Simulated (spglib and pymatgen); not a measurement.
Space group P4₂/mnm (No. 136); a = b = 4.631 Å, c = 8.895 Å, α = β = γ = 90.00°

```tsv
atom	site	symmetry	x	y	z
V	4e	2.mm	0.0000	0.0000	0.3332
W	2a	m.mm	0.0000	0.0000	0.0000
O	4f	m.2m	0.2951	0.2951	0.0000
O	8j	..m	0.3004	0.3004	0.3397
```

Task: Expand the sites to the full conventional cell.

Result: 18 atoms, in fractional coordinates:

```tsv
atom	x	y	z
V	0.0000	0.0000	0.3333
V	0.0000	0.0000	0.6667
V	0.5000	0.5000	0.1667
V	0.5000	0.5000	0.8333
W	0.0000	0.0000	0.0000
W	0.5000	0.5000	0.5000
O	0.2049	0.7951	0.5000
O	0.2951	0.2951	0.0000
O	0.7049	0.7049	0.0000
O	0.7951	0.2049	0.5000
O	0.1996	0.8004	0.1603
O	0.1996	0.8004	0.8397
O	0.3004	0.3004	0.3397
O	0.3004	0.3004	0.6603
O	0.6996	0.6996	0.3397
O	0.6996	0.6996	0.6603
O	0.8004	0.1996	0.1603
O	0.8004	0.1996	0.8397
```

Coordinates from mp-20312 of the Materials Project (computed, not measured). Analysis: spglib and pymatgen, 0.01 Å.
